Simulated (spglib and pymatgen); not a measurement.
Space group Immm (No. 71); a = 4.4855 Å, b = 6.8066 Å, c = 14.5578 Å, α = β = γ = 90.00°

```
atom  site  symmetry       x       y       z
----  ----  --------  ------  ------  ------
Li      8l       m..  0.0000  0.3107  0.3296
Ce      2a       mmm  0.0000  0.0000  0.0000
Ce      4j       mm2  0.0000  0.5000  0.1303
Ge      4h       m2m  0.0000  0.1883  0.5000
Ge      4i       mm2  0.0000  0.0000  0.2138
```

Task: Generate every atomic position in the conventional cell.

Result: 22 atoms, in fractional coordinates:

| atom | x | y | z |
|---|---|---|---|
| Li | 0.0000 | 0.3107 | 0.3296 |
| Li | 0.0000 | 0.3107 | 0.6704 |
| Li | 0.0000 | 0.6893 | 0.3296 |
| Li | 0.0000 | 0.6893 | 0.6704 |
| Li | 0.5000 | 0.1893 | 0.1704 |
| Li | 0.5000 | 0.1893 | 0.8296 |
| Li | 0.5000 | 0.8107 | 0.1704 |
| Li | 0.5000 | 0.8107 | 0.8296 |
| Ce | 0.0000 | 0.0000 | 0.0000 |
| Ce | 0.5000 | 0.5000 | 0.5000 |
| Ce | 0.0000 | 0.5000 | 0.1303 |
| Ce | 0.0000 | 0.5000 | 0.8697 |
| Ce | 0.5000 | 0.0000 | 0.3697 |
| Ce | 0.5000 | 0.0000 | 0.6303 |
| Ge | 0.0000 | 0.1883 | 0.5000 |
| Ge | 0.0000 | 0.8117 | 0.5000 |
| Ge | 0.5000 | 0.3117 | 0.0000 |
| Ge | 0.5000 | 0.6883 | 0.0000 |
| Ge | 0.0000 | 0.0000 | 0.2138 |
| Ge | 0.0000 | 0.0000 | 0.7862 |
| Ge | 0.5000 | 0.5000 | 0.2862 |
| Ge | 0.5000 | 0.5000 | 0.7138 |

Structure: Materials Project mp-1101898, relaxed with DFT. Analysis: spglib and pymatgen, 0.01 Å.
